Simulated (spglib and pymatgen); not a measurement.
Simulated powder pattern, Cu Kα, λ = 1.54184 Å (kinematic, ideal powder, no thermal factors, no anomalous dispersion; the 14 strongest lines at most, above 1 %, up to 2θ = 90°):

| 2θ (°) | I/Imax (%) |
|---|---|
| 11.89 | 64 |
| 12.16 | 100 |
| 12.44 | 71 |
| 14.49 | 87 |
| 21.60 | 47 |
| 24.47 | 47 |
| 25.00 | 44 |
| 31.79 | 46 |
| 32.24 | 47 |
| 34.61 | 46 |
| 34.89 | 42 |
| 36.18 | 44 |
| 37.09 | 46 |
| 52.58 | 40 |

To which candidate does the pattern belong?
(A) Cu2H3ClO3, Pnma (No. 62), a = 6.0821 Å, b = 6.9531 Å, c = 9.1865 Å, α = β = γ = 90.00°
(B) K2Cu(PO3)4, Cc (No. 9), a = 10.9396 Å, b = 12.3755 Å, c = 8.2778 Å, α = γ = 90.00°, β = 98.98°
(C) K2Nb3Cl7O5, C2/c (No. 15), a = 17.0885 Å, b = 8.9994 Å, c = 11.3173 Å, α = γ = 90.00°, β = 112.84°
(D) K4Cu4Cl10O, C2/c (No. 15), a = 14.6631 Å, b = 14.8872 Å, c = 8.9124 Å, α = γ = 90.00°, β = 104.03°

D, K4Cu4Cl10O, C2/c (No. 15), a = 14.6631 Å, b = 14.8872 Å, c = 8.9124 Å, α = γ = 90.00°, β = 104.03°

Other candidates: Cu2H3ClO3, DFT-relaxed, Materials Project mp-510547; K2Cu(PO3)4, DFT-relaxed, Materials Project mp-6598; K2Nb3Cl7O5, DFT-relaxed, Materials Project mp-559790.

Coordinates from mp-561512 of the Materials Project (computed, not measured). Analysis: spglib and pymatgen, 0.01 Å.
